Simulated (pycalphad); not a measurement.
An equivalent pycalphad script:

```python
from pycalphad import Database, equilibrium, calculate, variables as v
import numpy as np
db = Database('COST507.tdb')
comps = ['AL', 'CU', 'LI', 'VA']
phases = ['AL2LI3', 'AL4LI9', 'ALCULI_R', 'ALCULI_T1', 'ALCULI_T2', 'ALCULI_TB', 'ALCU_DELTA', 'ALCU_EPSILON', 'ALCU_ETA', 'ALCU_PRIME', 'ALCU_THETA', 'ALCU_ZETA', 'ALLI', 'BCC_A2', 'FCC_A1', 'GAMMA_D83', 'GAMMA_H', 'LIQUID']
eq = equilibrium(db, comps, phases, {v.X('CU'): 0.0102, v.X('LI'): 0.0008, v.T: np.arange(1100, 399, -20), v.P: 101325, v.N: 1}, output=['HM', 'SM'])
```

Computed with pycalphad from the COST 507 light-alloy database (1999), at 1 atm. These are 1990s assessments: newer ones move some temperatures and phases. Phase fractions are per mole of atoms. Diffusion is slow at the low end, where real alloys seldom reach equilibrium.

Results at three of the temperatures:

```
T = 1100.00 K, P = 101325 Pa, N = 1 mol of atoms
G = -51158 J/mol, H = 33768 J/mol, S = 77.21 J/(mol K)  (SER reference)
chemical potentials (J/mol): Al -50292, Cu -129042, Li -129608
phase             fraction      x(Al)      x(Cu)      x(Li)
LIQUID              1.0000     0.9890     0.0102     0.0008
```

```
T = 1000.00 K, P = 101325 Pa, N = 1 mol of atoms
G = -43586 J/mol, H = 30606 J/mol, S = 74.19 J/(mol K)  (SER reference)
chemical potentials (J/mol): Al -42766, Cu -117354, Li -117089
phase             fraction      x(Al)      x(Cu)      x(Li)
LIQUID              1.0000     0.9890     0.0102     0.0008
```

```
T = 660.00 K, P = 101325 Pa, N = 1 mol of atoms
G = -23415 J/mol, H = 9336 J/mol, S = 49.62 J/(mol K)  (SER reference)
chemical potentials (J/mol): Al -22899, Cu -68978, Li -80054
phase             fraction      x(Al)      x(Cu)      x(Li)
FCC_A1              0.9856     0.9936     0.0056   0.000812
ALCU_THETA          0.0144     0.6717     0.3283       none
```

Changes of the phase set, refined by bisection:

```csv
T (°C),phases above,phases below
654.2,LIQUID,FCC_A1 + LIQUID
601.9,FCC_A1 + LIQUID,FCC_A1
448.4,FCC_A1,ALCU_THETA + FCC_A1
217.7,ALCU_THETA + FCC_A1,ALCULI_TB + ALCU_THETA + FCC_A1
```

Database names, with the compositions (at.%) that they take in these runs: ALCU_THETA: Al 67 Cu 33; ALCULI_TB: Al 60 Cu 32 Li 8. FCC_A1 is fcc. An entry "none" or "no" means that the model of the phase leaves that element out.
